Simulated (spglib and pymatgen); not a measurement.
Simulated powder pattern, Cu Kα1, λ = 1.54056 Å (kinematic, ideal powder, no thermal factors, no anomalous dispersion; the 14 strongest lines at most, above 1 %, up to 2θ = 90°):

```json
[
 {"2θ (°)": "24.52", "I/Imax (%)": "23"},
 {"2θ (°)": "24.86", "I/Imax (%)": "54"},
 {"2θ (°)": "25.86", "I/Imax (%)": "59"},
 {"2θ (°)": "27.78", "I/Imax (%)": "54"},
 {"2θ (°)": "28.08", "I/Imax (%)": "100"},
 {"2θ (°)": "36.18", "I/Imax (%)": "26"},
 {"2θ (°)": "43.37", "I/Imax (%)": "42"},
 {"2θ (°)": "43.99", "I/Imax (%)": "22"},
 {"2θ (°)": "46.81", "I/Imax (%)": "25"},
 {"2θ (°)": "47.00", "I/Imax (%)": "46"},
 {"2θ (°)": "51.19", "I/Imax (%)": "34"},
 {"2θ (°)": "51.73", "I/Imax (%)": "17"},
 {"2θ (°)": "52.82", "I/Imax (%)": "19"},
 {"2θ (°)": "66.18", "I/Imax (%)": "17"}
]
```

To which candidate does the pattern belong?
A. AgHgSI, Pmma (No. 51), a = 10.1980 Å, b = 4.6018 Å, c = 10.0491 Å, α = β = γ = 90.00°
B. Cu2SnHgS4, I-42m (No. 121), a = b = 5.6181 Å, c = 11.0802 Å, α = β = γ = 90.00°
C. InAgSnS4, Imma (No. 74), a = 7.7181 Å, b = 7.7582 Å, c = 10.9307 Å, α = β = γ = 90.00°
D. Ag2SnHgS4, Pmn2₁ (No. 31), a = 8.2270 Å, b = 7.2549 Å, c = 6.8837 Å, α = β = γ = 90.00°

D, Ag2SnHgS4, Pmn2₁ (No. 31), a = 8.2270 Å, b = 7.2549 Å, c = 6.8837 Å, α = β = γ = 90.00°

Other candidates: AgHgSI, DFT-relaxed, Materials Project mp-558446; InAgSnS4, DFT-relaxed, Materials Project mp-1224048; Cu2SnHgS4, DFT-relaxed, Materials Project mp-1025467.

Structure: Materials Project mp-1214926, relaxed with DFT. Analysis: spglib and pymatgen, 0.01 Å.
